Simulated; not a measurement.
The gradient vanishes at this geometry of C3Ti3.

```xyz
6

Ti     0.0000     0.0000     1.7703
C      1.2291     0.0000    -0.0801
Ti     0.0000     1.4896    -0.1463
C     -1.2291     0.0000    -0.0801
Ti     0.0000    -1.4896    -0.1463
C      0.0000     0.0000    -1.3176
```
Charge 0, spin multiplicity 1.

Question: Is this stationary point a minimum or a saddle point for PBE0-D3(BJ)/def2-TZVP, restricted? Give the evidence from the Hessian.

Answer: Saddle of order 2, 265i, 51i cm⁻¹. Harmonic wavenumbers (cm⁻¹): 265i, 51i, 233, 304, 347, 405, 502, 607, 645, 700, 758, 792. The lowest imaginary mode moves mainly C6, C2, C4. Stepping along it and relaxing lowers the energy by 25.4 kcal/mol: the atoms rearrange to a network that is three-dimensional, 12 bonds (1 C with 3 neighbours, 2 C with 4 neighbours, 1 Ti with 3 neighbours, 2 Ti with 5 neighbours), and the point group is then Cs (minimum). The finite-difference Hessian keeps the D3 coordination weights fixed. Another start of this set ends 6.68 kcal/mol lower than the final point (three-dimensional, 12 bonds (2 C with 3 neighbours, 1 C with 5 neighbours, 2 Ti with 4 neighbours, 1 Ti with 5 neighbours); Cs). The multiplicity was held at 1; other spin states were not compared, and one may lie lower.
